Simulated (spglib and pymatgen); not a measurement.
## SmZnPd: one structure

```yaml
crystal:
  lattice:
    - [7.33318, 0.00000, 0.00000]
    - [-3.66659, 6.35072, 0.00000]
    - [0.00000, 0.00000, 3.92144]
  atoms:
    - { symbol: Sm, position: [0.40685, 0.00000, 0.00000] }
    - { symbol: Sm, position: [0.59315, 0.59315, 0.00000] }
    - { symbol: Sm, position: [0.00000, 0.40685, 0.00000] }
    - { symbol: Zn, position: [0.75589, 0.00000, 0.50000] }
    - { symbol: Zn, position: [0.24411, 0.24411, 0.50000] }
    - { symbol: Zn, position: [0.00000, 0.75589, 0.50000] }
    - { symbol: Pd, position: [0.00000, 0.00000, 0.00000] }
    - { symbol: Pd, position: [0.33333, 0.66667, 0.50000] }
    - { symbol: Pd, position: [0.66667, 0.33333, 0.50000] }
```

Problem. Compute the reciprocal basis b1, b2, b3 (a_i·b_j = 2π δ_ij).

Solution. rows in 1/Å:
```
0.8568  0.4947  0.0000
0.0000  0.9894  0.0000
0.0000  0.0000  1.6023
```

Zone volume 1.358 Å⁻³.

Problem. How many irreducible k-points remain of a Γ-centred 5×5×9 mesh, with time reversal?

Solution. 25 of 225.

Structure: Materials Project mp-1080449, relaxed with DFT. Analysis: spglib and pymatgen, 0.01 Å.
